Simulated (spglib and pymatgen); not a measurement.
LaY₃(MnSi)₄ in P4mm

Space group P4mm (No. 99); a = b = 3.9585 Å, c = 14.6046 Å, α = β = γ = 90.00°

| atom | site | symmetry | x | y | z |
|---|---|---|---|---|---|
| La | 1b | 4mm | 0.5000 | 0.5000 | 0.1676 |
| Y | 1b | 4mm | 0.5000 | 0.5000 | 0.6653 |
| Y | 1a | 4mm | 0.0000 | 0.0000 | 0.3476 |
| Y | 1a | 4mm | 0.0000 | 0.0000 | 0.8332 |
| Mn | 2c | 2mm. | 0.0000 | 0.5000 | 0.9922 |
| Mn | 2c | 2mm. | 0.0000 | 0.5000 | 0.5048 |
| Si | 1b | 4mm | 0.5000 | 0.5000 | 0.4082 |
| Si | 1b | 4mm | 0.5000 | 0.5000 | 0.8949 |
| Si | 1a | 4mm | 0.0000 | 0.0000 | 0.0863 |
| Si | 1a | 4mm | 0.0000 | 0.0000 | 0.6029 |

Task: How many optical modes are there at Γ, of which symmetry, and which show in IR and Raman spectra?

Result: Point group 4mm, 12 atoms in the primitive cell, 36 modes. Γ = 10A1 + 2B1 + 12E. Acoustic: A1 + E. IR active: 9A1 + 11E. Raman active: 9A1 + 2B1 + 11E. Silent: none. (Labels as in phonopy's character tables, standard setting.)

Structure: Materials Project mp-1222977, relaxed with DFT. Analysis: spglib and pymatgen, 0.01 Å.
